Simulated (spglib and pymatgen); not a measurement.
# Cu₂H₃ClO₃ structure problem

An unreduced description of a crystal follows.

```
Cu2H3ClO3
1.0
   -2.69114     6.91105     5.54217
   -5.06128     3.45552     0.00000
    2.37013    -3.45552     5.54217
Cl Cu H O
2 4 6 6
Direct
  0.35376   0.08027   0.39206
  0.72616   0.58827   0.64486
  0.03996   0.83427   0.51846
  0.53996   0.33427   0.51846
  0.03996   0.83427   0.01846
  0.03996   0.33427   0.01846
  0.71366   0.43657   0.07076
  0.36626   0.23197   0.96616
  0.31626   0.83397   0.46816
  0.77616   0.80047   0.95706
  0.76366   0.83457   0.56876
  0.30376   0.86807   0.07986
  0.89366   0.15757   0.93096
  0.27546   0.77577   0.54916
  0.26106   0.81647   0.94286
  0.80446   0.89277   0.48776
  0.81886   0.85207   0.09406
  0.18626   0.51097   0.10596
```

Question: Find the space group, the conventional cell and the occupied Wyckoff positions.

Answer: Monoclinic, point group 2/m, Pearson symbol mS36; the primitive cell holds 18 atoms. Sites, in one of the equivalent choices of origin:

Space group C2/m (No. 12); a = 10.1226 Å, b = 6.9111 Å, c = 6.1610 Å, α = 90.00°, β = 115.90°, γ = 90.00°

| atom | site | symmetry | x | y | z |
|---|---|---|---|---|---|
| Cu | 2c | 2/m | 0.5000 | 0.5000 | 0.5000 |
| Cu | 2a | 2/m | 0.0000 | 0.0000 | 0.0000 |
| Cu | 4f | -1 | 0.2500 | 0.2500 | 0.5000 |
| H | 8j | 1 | 0.4750 | 0.1987 | 0.2260 |
| H | 4i | m | 0.2362 | 0.5000 | 0.1748 |
| Cl | 4i | m | 0.3138 | 0.0000 | 0.1874 |
| O | 8j | 1 | 0.0446 | 0.1909 | 0.2662 |
| O | 4i | m | 0.2211 | 0.0000 | 0.6455 |

Coordinates from mp-1181656 of the Materials Project (computed, not measured). By spglib and pymatgen, symprec 0.01 Å.
